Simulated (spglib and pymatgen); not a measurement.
Space group P3m1 (No. 156); a = 4.2021 Å, b = 4.2021 Å, c = 4.9478 Å, α = 90.00°, β = 90.00°, γ = 120.00°

```csv
atom,site,symmetry,x,y,z
Sr,1a,3m.,0.0000,0.0000,0.9969
Ga,1c,3m.,0.6667,0.3333,0.5477
Si,1b,3m.,0.3333,0.6667,0.4440
H,1c,3m.,0.6667,0.3333,0.9083
```

**Question.** List the spots of the zero-order Laue zone for the beam along [011].

**Answer.** one of each Friedel pair, out to 0.95 1/Å (kinematic intensities, thin crystal, no double diffraction; above 0.5 % of the strongest):

```csv
hkl,g (1/Å),d (Å),I (%)
100,0.275,3.639,5.6
1 -1 1,0.341,2.932,100
0 1 -1,0.341,2.932,38
200,0.550,1.820,2.1
1 -2 2,0.624,1.601,33
2 -2 2,0.682,1.466,8.7
3 -1 1,0.755,1.325,8.0
2 1 -1,0.755,1.325,20
300,0.824,1.213,22
1 2 -2,0.832,1.202,5.5
2 -3 3,0.947,1.056,16
1 -3 3,0.947,1.056,1.0
```

The structure is the DFT-relaxed one (GGA, GGA+U or r2SCAN) of Materials Project entry mp-979137. Worked out with spglib and pymatgen to 0.01 Å.
